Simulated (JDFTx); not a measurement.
CaPb(001) slab cut from bulk CaPb (space group P4/mmm, indices of the conventional cell, lattice of the Materials Project entry mp-20034, not re-optimised): 3 atoms in 3 planes, a 1x1 cell of 12.72 Å² (|a| = 3.567, |b| = 3.567 Å), 4.6 Å between the outermost planes, Ca outermost, slab composition Ca2Pb, cell height 20.6 Å, 6×6×1 k mesh, Fermi smearing 0.01 Ha, no spin polarisation. Whether this polymorph is the ambient one wasn't checked.

All numbers are PBE, GBRV ultrasoft potentials, plane waves to 20/100 Ha results from JDFTx (a modified build), not measurements. Vacuum. The outer atoms relax from bulk positions, keeping the cell's symmetry; the lattice is not PBE's own optimum in this code, and that strain can shift the moves by a few hundredths of an ångström. Input:

```
lattice \
  6.7399727851 0.0000000000 0.0000000000 \
  0.0000000000 6.7399727851 0.0000000000 \
  0.0000000000 0.0000000000 38.9283581673
coords-type Lattice
ion Ca 0.0000000000 0.0000000000 -0.1123182040 1
ion Ca 0.0000000000 0.0000000000 0.1123182040 1
ion Pb 0.5000000000 0.5000000000 0.0000000000 0
ion-species pseudo/ca_pbe_v1.upf
ion-species pseudo/pb_pbe_v1.upf
elec-cutoff 20 100
elec-ex-corr gga-PBE
coulomb-interaction Slab 001
coulomb-truncation-embed 0 0 0
kpoint-folding 6 6 1
elec-smearing Fermi 0.01
lcao-params 10
elec-n-bands 26
electronic-scf nIterations 100 energyDiffThreshold 1e-07
ionic-minimize nIterations 10 energyDiffThreshold 1e-5 knormThreshold 4e-4
dump-name vac.$VAR
dump End State Ecomponents EigStats BandEigs Forces ElecDensity IonicPositions Fillings Kpoints Dtot
```

Q: How far do the free atoms of the upper face move along the normal, and how much energy is released?

A: Ca (atom 2) -0.07 Å (positive: outward). The free energy falls by 0.010 eV per cell, 6 mJ/m².
